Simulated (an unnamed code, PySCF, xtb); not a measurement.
Isomers of C4H10O: 1 is CC(C)(C)O, 2 is O(CC)CC; one conformer of each (the lowest of an xTB search), B3LYP-D3(BJ)/def2-TZVP minima.
Isomer 1 (charge 0, multiplicity 1, Z-matrix in Å and degrees):
```
C
O 1 1.4393
H 2 0.9639 1 108.34
C 1 1.5234 2 104.98 3 -179.91
H 4 1.0905 1 110.20 2 -59.61
H 4 1.0905 5 108.31 1 -120.63
H 4 1.0908 5 108.68 6 -117.91
C 1 1.5288 2 109.54 3 -60.79
H 8 1.0905 1 110.19 2 -56.98
H 8 1.0918 9 108.61 1 122.03
H 8 1.0933 9 108.33 10 116.76
C 1 1.5288 2 109.54 3 60.97
H 12 1.0905 1 110.20 2 57.15
H 12 1.0918 13 108.61 1 -122.04
H 12 1.0933 13 108.32 14 -116.76
```
Isomer 2 (charge 0, multiplicity 1):
```xyz
15

C     -2.309     0.467    -0.142
C     -0.959     0.048     0.401
O     -0.113    -0.259    -0.693
C      1.146    -0.802    -0.333
C      2.114     0.222     0.242
H     -2.988     0.713     0.677
H     -2.207     1.345    -0.781
H     -2.751    -0.336    -0.732
H     -1.059    -0.835     1.048
H     -0.531     0.854     1.010
H      1.554    -1.222    -1.255
H      1.004    -1.631     0.374
H      2.240     1.056    -0.451
H      3.090    -0.239     0.407
H      1.769     0.618     1.198
```

No zero-point or thermal terms.

Rows in 3-21G carry no dispersion term and start afresh at each structure.

The values were computed with the unnamed code with Gaussian orbitals; PySCF for 3-21G rows; xtb for the GFN methods. Each number belongs to the level named beside it.

One of these levels gives 14.39 kcal/mol for the electronic energy of isomer 2 less that of isomer 1. Which one is it?
(A) B3LYP/def2-TZVPP
(B) B3LYP/3-21G
(C) GFN1-xTB
(D) SVWN5/def2-TZVPP

D, SVWN5/def2-TZVPP. The others give 7.69 (GFN1-xTB), 6.81 (B3LYP/3-21G), 10.70 (B3LYP/def2-TZVPP)
